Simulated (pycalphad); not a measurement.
All values are pycalphad results on the COST 507 light-alloy database (1999) (1 atm), not direct measurements. These are 1990s assessments: newer ones move some temperatures and phases. Kinetics are ignored, which matters at the lower temperatures.

Molar enthalpy of Ti-26.53Ta (wt.%) in equilibrium (SER reference):

| T (°C) | H (kJ/mol) | phases |
|---|---|---|
| 2577 | 112.67 | LIQUID |
| 2427 | 105.79 | LIQUID |
| 2277 | 98.93 | LIQUID |
| 2127 | 92.07 | LIQUID |
| 1977 | 85.23 | LIQUID |
| 1827 | 78.40 | LIQUID |
| 1777 | 76.12 | LIQUID |
| 1727 | 58.33 | BCC_A2 |
| 1677 | 56.44 | BCC_A2 |
| 1527 | 51.01 | BCC_A2 |
| 1377 | 45.87 | BCC_A2 |
| 1227 | 41.00 | BCC_A2 |
| 1077 | 36.35 | BCC_A2 |
| 927 | 31.87 | BCC_A2 |
| 777 | 27.50 | BCC_A2 |
| 627 | 18.82 | HCP_A3 + BCC_A2 |
| 477 | 13.39 | HCP_A3 + BCC_A2 |
| 327 | 8.57 | HCP_A3 + BCC_A2 |

Cooling from 1777 °C to 1727 °C, across the freezing range, releases 17.8 kJ/mol, or 299 J/g. The slope is 45 J/(mol K) in the liquid and 38 J/(mol K) just below the solidus, where it includes any heat of precipitation. Liquidus 1775 °C, solidus 1736 °C. Changes were sought between steps of 50 K, so a narrower field can be missed.

BCC_A2 is bcc; HCP_A3 is hcp.
